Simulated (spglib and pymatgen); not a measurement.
## Cs₂Se in Fdd2

```cif
data_Cs16Se8
_chemical_formula_sum 'Cs16 Se8'
_space_group_name_H-M_alt 'Fdd2'
_space_group_IT_number 43
_space_group_name_Hall 'F 2 -2d'
_cell_length_a 10.42926
_cell_length_b 21.26942
_cell_length_c 5.58806
_cell_angle_alpha 90.000
_cell_angle_beta 90.000
_cell_angle_gamma 90.000
loop_
_atom_site_label
_atom_site_type_symbol
_atom_site_symmetry_multiplicity
_atom_site_Wyckoff_symbol
_atom_site_fract_x
_atom_site_fract_y
_atom_site_fract_z
_atom_site_occupancy
Cs1 Cs 16 b 0.17293 0.06325 0.45313 1
Se1 Se 8 a 0.25000 0.25000 0.22015 1
```

Problem. Decompose the zone-centre vibrations into irreducible representations and say which are IR or Raman active.

Solution. Point group mm2, 6 atoms in the primitive cell, 18 modes. Γ = 4A1 + 4A2 + 5B1 + 5B2. Acoustic: A1 + B1 + B2. IR active: 3A1 + 4B1 + 4B2. Raman active: 3A1 + 4A2 + 4B1 + 4B2. Silent: none. (Labels as in phonopy's character tables, standard setting.)

Coordinates from mp-569272 of the Materials Project (computed, not measured). Analysis: spglib and pymatgen, 0.01 Å.
